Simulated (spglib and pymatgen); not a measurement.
**TbH₃(CO₂)₃ in R3m**

Space group R3m, hexagonal axes (No. 160); a = b = 10.483 Å, c = 3.983 Å, α = β = 90.00°, γ = 120.00°

```json
[
 {"atom": "Tb", "site": "3a", "symmetry": "3m", "x": "0.0000", "y": "0.0000", "z": "0.9995"},
 {"atom": "H", "site": "9b", "symmetry": ".m", "x": "0.1715", "y": "0.3430", "z": "0.1885"},
 {"atom": "C", "site": "9b", "symmetry": ".m", "x": "0.0268", "y": "0.5134", "z": "0.1195"},
 {"atom": "O", "site": "9b", "symmetry": ".m", "x": "0.2646", "y": "0.1323", "z": "0.0180"},
 {"atom": "O", "site": "9b", "symmetry": ".m", "x": "0.0836", "y": "0.1672", "z": "0.5032"}
]
```

Decompose the zone-centre vibrations into irreducible representations and say which are IR or Raman active.

Point group 3m, 13 atoms in the primitive cell, 39 modes. Γ = 9A1 + 4A2 + 13E. Acoustic: A1 + E. IR active: 8A1 + 12E. Raman active: 8A1 + 12E. Silent: 4A2. (Labels as in phonopy's character tables, standard setting.)

Structure: Materials Project mp-642991, relaxed with DFT. Analysis: spglib and pymatgen, 0.01 Å.
